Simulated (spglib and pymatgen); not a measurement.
Space group P-62m (No. 189); a = b = 12.051 Å, c = 3.730 Å, α = β = 90.00°, γ = 120.00°

| atom | site | symmetry | x | y | z |
|---|---|---|---|---|---|
| Ho | 3g | m2m | 0.1878 | 0.1878 | 0.5000 |
| Ho | 2c | -6.. | 0.3333 | 0.6667 | 0.0000 |
| Ni | 3g | m2m | 0.7154 | 0.7154 | 0.5000 |
| Ni | 6j | m.. | 0.1826 | 0.3800 | 0.0000 |
| Ni | 6k | m.. | 0.1252 | 0.6399 | 0.5000 |
| Ni | 3f | m2m | 0.0000 | 0.4470 | 0.0000 |
| Ni | 1a | -62m | 0.0000 | 0.0000 | 0.0000 |
| P | 6k | m.. | 0.1667 | 0.4794 | 0.5000 |
| P | 3f | m2m | 0.0000 | 0.1782 | 0.0000 |
| P | 3f | m2m | 0.0000 | 0.6326 | 0.0000 |

Task: Expand the sites to the full conventional cell.

Result: 36 atoms, in fractional coordinates:

| atom | x | y | z |
|---|---|---|---|
| Ho | 0.0000 | 0.8122 | 0.5000 |
| Ho | 0.1878 | 0.1878 | 0.5000 |
| Ho | 0.8122 | 0.0000 | 0.5000 |
| Ho | 0.3333 | 0.6667 | 0.0000 |
| Ho | 0.6667 | 0.3333 | 0.0000 |
| Ni | 0.0000 | 0.2846 | 0.5000 |
| Ni | 0.2846 | 0.0000 | 0.5000 |
| Ni | 0.7154 | 0.7154 | 0.5000 |
| Ni | 0.1826 | 0.3800 | 0.0000 |
| Ni | 0.1974 | 0.8174 | 0.0000 |
| Ni | 0.3800 | 0.1826 | 0.0000 |
| Ni | 0.6200 | 0.8026 | 0.0000 |
| Ni | 0.8026 | 0.6200 | 0.0000 |
| Ni | 0.8174 | 0.1974 | 0.0000 |
| Ni | 0.1252 | 0.6399 | 0.5000 |
| Ni | 0.3601 | 0.4853 | 0.5000 |
| Ni | 0.4853 | 0.3601 | 0.5000 |
| Ni | 0.5147 | 0.8748 | 0.5000 |
| Ni | 0.6399 | 0.1252 | 0.5000 |
| Ni | 0.8748 | 0.5147 | 0.5000 |
| Ni | 0.0000 | 0.4470 | 0.0000 |
| Ni | 0.4470 | 0.0000 | 0.0000 |
| Ni | 0.5530 | 0.5530 | 0.0000 |
| Ni | 0.0000 | 0.0000 | 0.0000 |
| P | 0.1667 | 0.4794 | 0.5000 |
| P | 0.3127 | 0.8333 | 0.5000 |
| P | 0.4794 | 0.1667 | 0.5000 |
| P | 0.5206 | 0.6873 | 0.5000 |
| P | 0.6873 | 0.5206 | 0.5000 |
| P | 0.8333 | 0.3127 | 0.5000 |
| P | 0.0000 | 0.1782 | 0.0000 |
| P | 0.1782 | 0.0000 | 0.0000 |
| P | 0.8218 | 0.8218 | 0.0000 |
| P | 0.0000 | 0.6326 | 0.0000 |
| P | 0.3674 | 0.3674 | 0.0000 |
| P | 0.6326 | 0.0000 | 0.0000 |

Coordinates from mp-16375 of the Materials Project (computed, not measured). (spglib and pymatgen; tolerance 0.01 Å.)
